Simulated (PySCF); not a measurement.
Ligand exchange on a metal centre used in film growth or etching (Nb Cl-OH). Isolated molecules, 0 K electronic values unless said otherwise. One relaxed conformer stands for each flexible species; it need not be the lowest. In the def2 sets, heavy atoms carry core potentials. All members: neutral, multiplicity 1. Level: TPSSh-D3(BJ)/def2-TZVP // BP86-D3(BJ)/def2-SVP (PySCF), beside PBE-D3(BJ)/def2-TZVP // BP86-D3(BJ)/def2-SVP (PySCF) at the same geometries. 

```tsv
species	HOMO–LUMO gap, PBE (eV)	HOMO–LUMO gap, TPSSh-D3(BJ) (eV)
[Nb(Cl)5]	2.82	3.69
[Nb(Cl)(OH)4]	3.72	4.74
[Nb(Cl)2(OH)3]	3.85	withheld
[Nb(Cl)3(OH)2]	3.93	4.90
[Nb(OH)5]	4.42	5.53
```

Task: Fit y = a + b·x, y being the HOMO–LUMO gap at the first level, to the 4 complete rows by least squares, with x = the PBE value in eV. Give a, b and the rms residual, and predict the withheld value.

Result: Means of the 4 rows: x̄ = 3.7225, ȳ = 4.715 eV. Σ(x − x̄)² = 1.3441 and Σ(x − x̄)(y − ȳ) = 1.5319, so b = 1.140 and a = ȳ − b·x̄ = 0.471 eV. The rms residual is 0.031 eV. At x = 3.85 the line gives 4.86 eV. The run for [Nb(Cl)2(OH)3] gave 4.86 eV, so the line is off by 0.00 eV, within twice the rms residual.

Codes: PySCF.
